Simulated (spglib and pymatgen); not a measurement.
SmTlZn: hexagonal, a = 4.6783 Å, b = 4.6783 Å, c = 7.5726 Å, α = 90.00°, β = 90.00°, γ = 120.00°.

**Question.** Give the spacings of the planes (3 -1 -1) and (-1 0 2) and the angle between them.

**Answer.** d(3 -1 -1) = 1.501 Å, d(-1 0 2) = 2.766 Å, angle between normals 141.0°; both lie in the zone [-2 -5 -1].

**Question.** Compute d for (3 3 -2) and (0 -1 1) and their interplanar angle.

**Answer.** d(3 3 -2) = 0.764 Å, d(0 -1 1) = 3.572 Å, angle between normals 147.5°; both lie in the zone [1 -3 -3].

**Question.** Give the spacings of the planes (031) and (1 -1 1) and the angle between them.

**Answer.** d(031) = 1.330 Å, d(1 -1 1) = 3.572 Å, angle between normals 110.6°; both lie in the zone [4 1 -3].

Structure: Materials Project mp-1019256, relaxed with DFT. Analysis: spglib and pymatgen, 0.01 Å.
